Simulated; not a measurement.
Al(F) cation (AlF), SMILES [Al][F] (connectivity only; charge and spin as stated), charge +1, multiplicity 2.

The structure is a stationary point at B3LYP-D3(BJ)/def2-TZVPD. The spin state was assumed, not searched.

Two levels are set side by side: PBE/def2-TZVPD and CAM-B3LYP/def2-TZVPD. Energy differences of separate SCF runs at the same geometry; the states with an electron removed or added have multiplicity 1 and 1. Differences are taken from unrounded values.

```
quantity                         CAM-B3LYP
-------------------------------  ---------
vertical ionisation energy (eV)      18.87
vertical electron affinity (eV)       9.70
```

**Question.** What does PBE give, and how far is it from CAM-B3LYP? (The exact figures need the calculation; the answer reports its results.)

**Answer.** 
```tsv
quantity	PBE	PBE minus CAM-B3LYP
vertical ionisation energy (eV)	18.56	-0.31
vertical electron affinity (eV)	9.52	-0.17
```

Here PBE gives about what the other level gives.
